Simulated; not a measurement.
CH4B, SMILES `[BH-]C` (triplet; the order of the spin states depends on the level) (charge -1, multiplicity 3). This triplet lies 0.25 eV above the relaxed singlet at the level frozen-core CCSD(T)/aug-cc-pVTZ // B3LYP-D3(BJ)/def2-TZVPD; other levels give the other order.

All values below come from B3LYP/aug-cc-pVTZ // B3LYP-D3(BJ)/def2-TZVPD.

Input for the program:
```yaml
crystal:
  periodic: [false, false, false]
  atoms:
    - { symbol: B, position_ang: [1.097361, -0.316563, -0.242024] }
    - { symbol: C, position_ang: [-0.464189, -0.042435, -0.039259] }
    - { symbol: H, position_ang: [2.032558, 0.271566, 0.240797] }
    - { symbol: H, position_ang: [-0.781801, 0.967589, -0.362718] }
    - { symbol: H, position_ang: [-0.797219, -0.137193, 1.012295] }
    - { symbol: H, position_ang: [-1.086711, -0.742964, -0.609091] }
basis:
  gaussian: { orbitals: aug-cc-pVTZ }
hamiltonian:
  xc: b3lyp
total_charge: -1
magnetization:
  spin_polarized: true
  initial_magnetization: 2
```

Output:

```
Functional definition: B3LYP
688 factors; their error is unknown
mean field evaluation 1: about -1774.1776 eV, gradient 2.0e1 eV
mean field evaluation 2: about -1764.2565 eV, gradient 3.6e1 eV
mean field evaluation 4: about -1776.7086 eV, gradient 2.1e0 eV
mean field evaluation 8: about -1776.7612 eV, gradient 1.9e-1 eV
mean field evaluation 16: about -1776.7460 eV, gradient 4.7e-3 eV
mean field evaluation 32: about -1775.4634 eV, gradient 6.9e0 eV
mean field evaluation 64: about -1775.9962 eV, gradient 5.7e-1 eV
mean field -1776.74600420 eV, -65.2942113325 hartree, gradient 1.7e-6 eV, S^2 2.003080; 10 other end points of the search recorded, 0 dependent functions left out
reference -1776.74620390 eV, -65.2942186714 hartree; 9, 7 occupied and 175, 177 virtual orbitals, 688 factors
Total energy: -1776.74620390 eV, -65.2942186714 hartree
```
